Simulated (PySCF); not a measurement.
Isomers of C2H2Cl2. Isolated molecules, 0 K electronic values unless said otherwise. Strings in code marks are SMILES.

The T1 excitation (TDA) from two functionals at the same geometries (r2SCAN-D4/def2-TZVP), both in PySCF: PBE-D3(BJ)/def2-TZVP and r2SCAN-D4/def2-TZVP. Excitations are Tamm–Dancoff values on a coarser integration grid. The basis has no diffuse functions, so Rydberg states are missing or too high.

```csv
species,PBE-D3(BJ)/def2-TZVP (eV)
`C=C(Cl)Cl`,4.00
`Cl/C=C/Cl`,3.82
`Cl/C=C\Cl`,3.97
```

Q: What does r2SCAN-D4/def2-TZVP give for each?

A: 
- `C=C(Cl)Cl`: 3.87
- `Cl/C=C/Cl`: 3.73
- `Cl/C=C\Cl`: 3.87
Over these rows, drawn at random from the members with no instability flagged (it was tested for open shells, ions and some series alone), PBE minus r2SCAN-D4: mean +0.11 eV, from +0.10 eV to +0.13 eV.
